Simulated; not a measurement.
# Ta2NO2 MXene bilayer (AB) in a perpendicular field

What dipole does a perpendicular field induce in the Ta2NO2 MXene bilayer (AB)? A positive field points along +c.

Calculated with an electronic-structure code; plane-wave DFT, PBE-D4, built-in PAW.

This is a report of a sequence of runs, with most program output left out.

**1. The starting structure**

The cell holds 10 atoms: 4 O, 4 Ta and 2 N. Cell: a = 3.155 Å, b = 3.155 Å, c = 56.443 Å, α = 90.0°, β = 90.0°, γ = 120.0°. Regions: layer 1: Ta2NO2 MXene, 5 atoms (2 O, 2 Ta and 1 N); layer 2: Ta2NO2 MXene, 5 atoms (2 O, 2 Ta and 1 N). Vacuum lies along c.

**2. Relaxing the slab**

The starting cell is a guess, so the in-plane lattice and the atoms are relaxed first, with the slab cut off from its images along the normal.

File input.yaml:

```yaml
crystal:
  lattice:
    - [3.15458, 0.0, 0.0]
    - [-1.57729, 2.7319464183, 0.0]
    - [0.0, 0.0, 56.4433775456]
  atoms:
    - { symbol: O, position: [0.3333333333, 0.6666666667, 0.3871136163] }
    - { symbol: Ta, position: [0.6666666667, 0.3333333333, 0.4086596544], spin: 1.0 }
    - { symbol: "N", position: [0.0, 0.0, 0.4307120772] }
    - { symbol: Ta, position: [0.3333333333, 0.6666666667, 0.4527645], spin: 1.0 }
    - { symbol: O, position: [0.6666666667, 0.3333333333, 0.4743105381] }
    - { symbol: O, position: [0.6666666667, 0.3333333333, 0.5256894619] }
    - { symbol: Ta, position: [0.0, 0.0, 0.5472355], spin: -1.0 }
    - { symbol: "N", position: [0.3333333333, 0.6666666667, 0.5692879228] }
    - { symbol: Ta, position: [0.6666666667, 0.3333333333, 0.5913403456], spin: -1.0 }
    - { symbol: O, position: [0.0, 0.0, 0.6128863837] }
  periodic: [true, true, false]
magnetization:
  spin_polarized: true
kpoints:
  mp_grid: { grid: [12, 12, 1] }
hamiltonian:
  xc: pbe
  dispersion: d4
scf:
  occupations: { method: fermi_dirac, width: 0.05 }
  convergence: { dr2_threshold: 1.0e-09 }
relax:
  f_tol: 0.004
  max_steps: 90
  cell: {}
output:
  write_potential: true
  write_density: true
  volumetric_format: npy
```

Started as:

```bash
$ dft run input.yaml --threads 4 --pin off --max-ram 12288MiB --backend cpu --events-out ev --progress --plain --runs-dir out
```

Wall time 6.9 min (4 threads of Intel Xeon Platinum 8259CL at 2.50GHz (Skylake/Cascade Lake), shared host); peak memory 1.6 GiB.

Step by step:

```csv
step,energy less that of the first step (eV),largest force component (eV/Å),volume (Å³)
1,0.0000,2.3508,486.44
2,-0.9990,0.1098,477.00
3,-1.0058,0.0644,475.58
4,-1.0062,0.0174,476.39
5,-1.0062,0.0039,476.49
6*,-0.9980,0.0042,476.49
7,-0.9984,0.0053,476.16
8,-0.9983,0.0012,476.17
9*,-0.9980,0.0012,476.17
```

Relaxation steps marked * repeat the geometry before them on a plane-wave basis chosen anew for their cell, so energy and pressure can jump there.

Forces are held to the 6 operations that the run works with; a distortion that breaks them can't arise in this run.

```csv
cell as run,before,after,change
a (Å),3.155,3.121,-1.1 %
b (Å),3.155,3.121,-1.1 %
```

The atoms that moved most (Å, along periodic axes as changes of fractional coordinates times the final cell, across vacuum about the mean position):

```csv
atom,dx,dy,dz,length
O10,0.000,0.000,-0.292,0.292
O1,0.000,0.000,0.292,0.292
Ta9,0.000,0.000,-0.160,0.160
Ta2,0.000,0.000,0.160,0.160
N8,0.000,0.000,-0.106,0.106
N3,0.000,0.000,0.106,0.106
O6,0.000,0.000,0.082,0.082
O5,0.000,0.000,-0.082,0.082
```

This step gave:

```yaml
energy_at_zero_smearing: -42776.8865 eV
```

The lattice constant a goes from 3.155 to 3.121 Å.

**3. Single point, field 0, start network**

A sawtooth potential applies the field, turning back in the middle of the vacuum. With the dipole correction the typed value is the field outside the slab. The induced dipole is small, so the SCF threshold is tight.

The cell differs from the one that the last finished run ended in (c 56.443 → 30.159 Å).

File input.yaml:

```yaml
crystal:
  lattice:
    - [3.1211035534, 0.0, 0.0]
    - [-1.5605517767, 2.7029549651, 0.0]
    - [0.0, 0.0, 30.1587440534]
  atoms:
    - { symbol: O, position: [0.3333333333, 0.6666666667, 0.2984209151] }
    - { symbol: Ta, position: [0.6666666667, 0.3333333333, 0.3343696287] }
    - { symbol: "N", position: [0.0, 0.0, 0.3738384846] }
    - { symbol: Ta, position: [0.3333333333, 0.6666666667, 0.4133101642] }
    - { symbol: O, position: [0.6666666667, 0.3333333333, 0.4492059973] }
    - { symbol: O, position: [0.6666666667, 0.3333333333, 0.550794003] }
    - { symbol: Ta, position: [0.0, 0.0, 0.5866898358] }
    - { symbol: "N", position: [0.3333333333, 0.6666666667, 0.6261615154] }
    - { symbol: Ta, position: [0.6666666667, 0.3333333333, 0.6656303711] }
    - { symbol: O, position: [0.0, 0.0, 0.7015790849] }
kpoints:
  mp_grid: { grid: [18, 18, 1] }
  band_path:
    path: [[0, 0, 0], [0.5, 0, 0], [0.33333333, 0.33333333, 0], [0, 0, 0]]
    npoints: 16
hamiltonian:
  xc: pbe
  dispersion: d4
scf:
  occupations: { method: fermi_dirac, width: 0.02585 }
  convergence: { dr2_threshold: 1.0e-10 }
efield:
  axis: 3
  dipole_correction: true
  ramp_position: 0.97
  ramp_width: 0.06
  amplitude: 0
output:
  dos: { projected: true, e_range: [-6, 5] }
  bader: true
  write_potential: true
  write_density: true
  volumetric_format: npy
  elf: true
```

Wall time 1.8 min (4 threads); peak memory 1 GiB.

This step gave:

| Item | Value |
| --- | --- |
| energy at zero smearing | -42776.8990 eV |
| work function, upper face | 5.244 eV |
| dipole along the normal | 1.36e-7 e·Å |

Running mean over a fixed 2.7 Å (it still follows the layers) of the planar mean; the ramp of the sawtooth is left out. The electron's electrostatic potential energy less the Fermi level by z:

z (Å), electron's electrostatic potential energy less the Fermi level (eV) and a bar from the least value:
```
        4        5.2 ##############################
        5        5.2 ##############################
        6        5.2 ##############################
        7        5.0 ##############################
        8        1.1 ########################
        9       -7.3 ###########
       10      -13.4 ##
       11      -14.9 
       12      -14.3 #
       13      -11.3 ######
       14       -3.2 ##################
       15        2.4 ##########################
       16       -1.8 ####################
       17      -10.3 #######
       18      -14.2 #
       19      -15.1 
       20      -13.8 ##
       21       -8.7 #########
       22        0.0 ######################
       23        4.8 #############################
       24        5.2 ##############################
       25        5.2 ##############################
       26        5.2 ##############################
```

The density of states has structure finer than the step of the table below, so its rows give means over 0.25 eV, whole bins alone (the curve runs from -6 to 1.99 eV). Peaks (eV: height): -5.450: 20.7, -5.230: 21.8, -5.150: 20.1, -5.010: 14.1, -4.260: 19.7, 1.690: 14.2, 1.860: 16.4.

Density of states against energy, zero at the Fermi level; means over each step:

energy (eV), density of states (states/eV a cell) and a bar:
```
    -5.75        5.0 ###########
    -5.50       12.3 ###########################
    -5.25       13.8 ##############################
    -5.00        9.9 ######################
    -4.75        8.5 ###################
    -4.50        4.5 ##########
    -4.25        9.0 ###################
    -4.00        3.1 #######
    -3.75        2.2 #####
    -3.50        0.1 
    -3.25        0.0 
    -3.00        0.0 
    -2.75        0.0 
    -2.50        0.0 
    -2.25        1.3 ###
    -2.00        2.5 #####
    -1.75        2.6 ######
    -1.50        3.0 #######
    -1.25        4.0 #########
    -1.00        1.9 ####
    -0.75        2.0 ####
    -0.50        2.5 #####
    -0.25        2.9 ######
     0.00        2.8 ######
     0.25        2.5 #####
     0.50        2.4 #####
     0.75        2.7 ######
     1.00        3.0 ######
     1.25        5.0 ###########
     1.50        8.1 ##################
     1.75       11.9 ##########################
```

Projected DOS per atom over height of the atomic layer and energy from the Fermi level. Layers: O Ta N Ta O O Ta N Ta O from below.

Ten even steps from '0' (0.00 states/eV) to '9' (2.48 states/eV), each cell a mean:
```
0819009180
0616006160
0303003030
0202002020
0101001010
0202002020
0101001010
0101001010
0202002020
0202002020
0101001010
0000000000
0000000000
0000000000
0000000000
0000000000
2010220102
4020440204
5121551215
9211991129
8202992028
3101331013
```
Columns: height of the atomic layer (Å) from 9 to 21.2 (not evenly spaced); rows upwards: energy from the Fermi level (eV) from -5.96 to 1.96.

The electronic bands at the labelled points (eV, zero at the Fermi level):

```csv
point,band 39,band 40,band 41,band 42,band 43,band 44,band 45,band 46
Γ,-3.85,-3.85,-1.25,-1.25,-1.25,-1.25,-0.40,-0.37
halfway,-4.14,-4.05,-1.91,-1.84,0.30,0.31,0.49,0.53
M,-4.28,-4.11,-2.33,-2.22,1.15,1.15,1.81,1.81
halfway,-4.33,-4.21,-1.47,-1.42,1.04,1.05,1.13,1.15
K,-4.86,-4.68,0.06,0.07,0.07,0.09,0.09,0.13
halfway,-4.24,-4.17,-1.21,-1.19,-0.71,-0.61,1.51,1.51
Γ,-3.85,-3.85,-1.25,-1.25,-1.25,-1.25,-0.40,-0.37
```

Valence density in the ca plane at fractional y = 0.667, with atoms of O and Ta and N within 0.2 Å of it. It is the smooth field of the valence electrons, not physical close to the nuclei.

Values in e/Å³, 5 rows by 16 columns, each cell a mean:
```
0.0 0.0 0.0 0.0 0.0 0.0 0.2 0.8 0.6 0.4 0.4 0.3 0.0 0.2 0.6 0.7
0.0 0.0 0.0 0.0 0.0 0.1 0.4 0.5 0.4 0.6 0.5 0.2 0.0 0.1 0.4 0.5
0.0 0.0 0.0 0.0 0.0 0.3 3.1 0.5 0.3 2.5 2.4 0.1 0.0 0.0 0.1 0.6
0.0 0.0 0.0 0.0 0.0 0.4 4.6 0.6 0.3 3.0 2.9 0.1 0.0 0.0 0.1 0.8
0.0 0.0 0.0 0.0 0.0 0.1 0.8 0.4 0.4 1.1 1.0 0.1 0.0 0.1 0.3 0.5
```
Columns run along c (16.0 Å, from fractional 0.09 to 0.62 of the cell), rows up along a (3.1 Å). Atoms in or near the plane, at fractional coordinates: O at (0.30, 0.33), Ta at (0.41, 0.33).

ELF in the ca plane at fractional y = 0.667, with atoms of O and Ta and N within 0.2 Å of it. It is the smooth field of the valence electrons, not physical close to the nuclei.

Values, 5 rows by 16 columns, each cell a mean:
```
0.00 0.00 0.00 0.00 0.00 0.03 0.11 0.29 0.39 0.34 0.35 0.52 0.06 0.45 0.36 0.28
0.00 0.00 0.00 0.00 0.01 0.20 0.39 0.21 0.34 0.27 0.28 0.37 0.04 0.31 0.27 0.22
0.00 0.00 0.00 0.00 0.06 0.59 0.74 0.37 0.23 0.51 0.51 0.09 0.01 0.05 0.12 0.49
0.00 0.00 0.00 0.00 0.08 0.65 0.67 0.43 0.22 0.50 0.53 0.07 0.01 0.02 0.10 0.58
0.00 0.00 0.00 0.00 0.03 0.36 0.62 0.21 0.30 0.34 0.32 0.23 0.02 0.18 0.20 0.27
```
Columns run along c (16.0 Å, from fractional 0.09 to 0.62 of the cell), rows up along a (3.1 Å). Atoms in or near the plane, at fractional coordinates: O at (0.30, 0.33), Ta at (0.41, 0.33).

Electrostatic potential energy in the ca plane at fractional y = 0.667, with atoms of O and Ta and N within 0.2 Å of it. With pseudopotentials it is smooth inside the atoms' cores, unlike the true potential.

Ten even steps from '0' (-42 eV) to '9' (10 eV), each cell a mean:
```
99999999999999999999986556788888889999999986
99999999999999999999986545788888889999999886
99999999999999999999987667887656789999999987
99999999999999999999657778885211478999999998
99999999999999999996103888873000168999999998
99999999999999999996002888873000158999999998
99999999999999999998536888875200378999999998
99999999999999999999987667887655789999999987
```
Columns run along c (16.0 Å, from fractional 0.05 to 0.58 of the cell; values clipped at the 3rd and 97th percentile), rows up along a (3.1 Å). Atoms in or near the plane, at fractional coordinates: O at (0.30, 0.33), Ta at (0.41, 0.33).

The work function of the upper face is 5.24 eV.

**4. Single point, field 0.03 V/Å**

Changes to input.yaml since step 3:

```diff
@@ -32,6 +32,4 @@
   ramp_width: 0.06
-  amplitude: 0
+  amplitude: 0.03
 output:
-  dos: { projected: true, e_range: [-6, 5] }
-  bader: true
   write_potential: true
@@ -39,2 +37 @@
   volumetric_format: npy
-  elf: true
```

It took 38 s on 4 threads; peak memory 0.96 GiB.

The dipole is 0.0183 e·Å.

**5. Atoms held, field -0.03 V/Å**

Changes to input.yaml since step 4:

```diff
@@ -32,3 +32,3 @@
   ramp_width: 0.06
-  amplitude: 0.03
+  amplitude: -0.03
 output:
```

Run time: 38 s. Hardware: 4 threads; peak memory 0.96 GiB; 2.4 min of CPU time.

The dipole is -0.0183 e·Å.

**6. Single point, field 0.15 V/Å**

Changes to input.yaml since step 5:

```diff
@@ -30,5 +30,5 @@
   dipole_correction: true
-  ramp_position: 0.97
-  ramp_width: 0.06
-  amplitude: -0.03
+  ramp_position: 0.9456
+  ramp_width: 0.1088
+  amplitude: 0.15
 output:
```

It took 38 s on 4 threads; peak memory 0.96 GiB; 2.4 min of CPU time.

The dipole is 0.0916 e·Å.

**7. Atoms held, field 0.25 V/Å**

Changes to input.yaml since step 6:

```diff
@@ -32,3 +32,3 @@
   ramp_width: 0.1088
-  amplitude: 0.15
+  amplitude: 0.25
 output:
```

It took 39 s on 4 threads; peak memory 0.97 GiB.

The dipole is 0.153 e·Å.

**8. Single point, field -0.25 V/Å**

Changes to input.yaml since step 7:

```diff
@@ -32,4 +32,6 @@
   ramp_width: 0.1088
-  amplitude: 0.25
+  amplitude: -0.25
 output:
+  dos: { projected: true, e_range: [-6, 5] }
+  bader: true
   write_potential: true
@@ -37 +39,2 @@
   volumetric_format: npy
+  elf: true
```

The job ended after 1.9 min (4 threads; peak memory 0.99 GiB).

The dipole is -0.153 e·Å.

**9. Response, atoms held**

This step: plane-wave DFT, PBE-D4, built-in PAW; response to a field along the normal, atoms held.

The dipoles give the slope, and the difference of two potentials shows where the field is screened.

This step gave:

```
equivalent conductor thickness p/(ε₀AE) : 13.10 Å
distance between the outer atoms        : 12.16 Å
```

Table of dipole of the cell by applied field:

```csv
applied field (V/Å),dipole of the cell (e·Å)
-0.250,-0.153
-0.030,-0.0183
0.000,0
0.030,0.0183
0.150,0.0916
0.250,0.153
```

Local field over the applied field, running mean. From the potentials at -0.03 and 0.03 V/Å; running mean over 2.5 Å. The local field over applied field by z:

z (Å), local field over applied field and a bar from the least value:
```
      4.5      1.000 ##############################
      5.0      0.999 ##############################
      5.5      0.998 ##############################
      6.0      0.993 ##############################
      6.5      0.975 #############################
      7.0      0.925 ############################
      7.5      0.819 #########################
      8.0      0.671 ####################
      8.5      0.498 ###############
      9.0      0.330 ##########
      9.5      0.187 ######
     10.0      0.095 ###
     10.5      0.042 #
     11.0      0.019 #
     11.5      0.004 
     12.0     -0.005 
     12.5     -0.007 
     13.0     -0.002 
     13.5      0.001 
     14.0      0.004 
     14.5      0.008 
     15.0      0.010 
     15.5      0.009 
     16.0      0.005 
     16.5      0.002 
     17.0     -0.001 
     17.5     -0.006 
     18.0     -0.007 
     18.5      0.000 
     19.0      0.014 #
     19.5      0.032 #
     20.0      0.075 ##
     20.5      0.152 #####
     21.0      0.280 #########
     21.5      0.443 #############
     22.0      0.617 ###################
     22.5      0.775 #######################
     23.0      0.898 ###########################
     23.5      0.964 #############################
     24.0      0.989 ##############################
     24.5      0.997 ##############################
     25.0      0.999 ##############################
     25.5      1.000 ##############################
```

The induced electron density oscillates, so the rows of the table below give means over windows of 1 Å about each position, cut where the curve ends. Its maxima inside the range that stand out by 2 % of the span (Å: e/Å³ per V/Å): 8.4: 0.00366, 9.2: 0.00214, 10.2: 4.8e-4, 12.6: 6.7e-5, 16.6: 1.3e-4, 18.4: 2.5e-4, 20.4: -5.0e-5, 21.2: -0.00154. Its minima: 8.9: 0.00154, 9.8: 5.0e-5, 11.7: -2.4e-4, 13.5: -1.3e-4, 17.9: -6.7e-5, 20.1: -4.8e-4, 20.9: -0.00214, 21.8: -0.00366.

Electrons, planar mean, per unit field. Table of induced electron density by z; means over each step:

```csv
z (Å),induced electron density (e/Å³ per V/Å)
5,2.8e-6
6,3.7e-5
7,4.1e-4
8,0.00254
9,0.00200
10,3.3e-4
11,3.1e-4
12,-7.3e-5
13,-2.4e-5
14,-6.4e-5
15,-2.7e-6
16,4.8e-5
17,5.1e-5
18,4.9e-5
19,-2.5e-4
20,-3.1e-4
21,-0.00158
22,-0.00283
23,-5.9e-4
24,-5.5e-5
25,-4.2e-6
```

By hand: between -0.03 and 0.03 V/Å the dipole changes by 0.03665 e·Å, a slope of 0.6108 e·Å²/V. A perfect conductor of thickness t has p = ε₀AEt, so t = 180.95 × 0.6108 / 8.436 = 13.10 Å (e/ε₀ = 180.95 V·Å, A in Å²).

The induced dipole is that of a conductor 13.10 Å thick.

**10. Field on, atoms free, field 0.1 V/Å**

This step: plane-wave DFT, PBE-D4, built-in PAW.

Now the atoms may follow the field. A weak field makes forces of meV/Å to tens of meV/Å, so the force tolerance is set well below the usual one.

Changes to input.yaml since step 8:

```diff
@@ -17,6 +17,3 @@
 kpoints:
-  mp_grid: { grid: [18, 18, 1] }
-  band_path:
-    path: [[0, 0, 0], [0.5, 0, 0], [0.33333333, 0.33333333, 0], [0, 0, 0]]
-    npoints: 16
+  mp_grid: { grid: [12, 12, 1] }
 hamiltonian:
@@ -32,6 +29,7 @@
   ramp_width: 0.1088
-  amplitude: -0.25
+  amplitude: 0.1
+relax:
+  f_tol: 0.001
+  max_steps: 60
 output:
-  dos: { projected: true, e_range: [-6, 5] }
-  bader: true
   write_potential: true
@@ -39,2 +37 @@
   volumetric_format: npy
-  elf: true
```

The job ended after 36 s (4 threads; peak memory 0.79 GiB; 2.2 min of CPU time).

Hardly anything moved in the relaxation; the energy changed by under 0.2 meV an atom.

This step gave:

```yaml
energy_at_zero_smearing: -42776.8870 eV
dipole_along_the_normal: 0.06287 e·Å
```

The relaxation took 4 steps and lowered the energy by 9.3e-5 eV; the largest force on the free atoms ends at 4.9e-4 eV/Å.

The dipole is 0.0629 e·Å.

**11. Relaxing in the field, field -0.1 V/Å**

The opposite sign, again from the field-free geometry; the difference of the two cancels what relaxes without a field.

Changes to input.yaml since step 10:

```diff
@@ -29,3 +29,3 @@
   ramp_width: 0.1088
-  amplitude: 0.1
+  amplitude: -0.1
 relax:
```

It took 36 s on 4 threads; peak memory 0.77 GiB; 2.3 min of CPU time.

No atom moved by 0.005 Å in the relaxation.

Numbers from this step:

```yaml
dipole_along_the_normal: -0.06287 e·Å
```

The relaxation took 4 steps and lowered the energy by 9.3e-5 eV; the largest force on the free atoms ends at 4.9e-4 eV/Å.

The dipole is -0.0629 e·Å.

(Part 1 of 2 ends here.)

[Logs are printed without paths, hosts, clocks, repeated set-up lines and the standing remarks that a program may print on its own settings, such as how far it seeks lower states.]

[Hosts, paths, dates, database ids (printed as entryN), source tags and the programs' standing remarks are cut or masked in the printed files.]

[Maps of the electrostatic potential energy from the program leave out the sawtooth potential of an applied field or a dipole correction, so their vacuum need not be flat; planar profiles and work functions include it.]

[The density of states shown here was stored with 400 of the rows of the run's finer table, so its peaks can read low, often by over a quarter, or be missed, and its means over a window can be off by a tenth or more.]
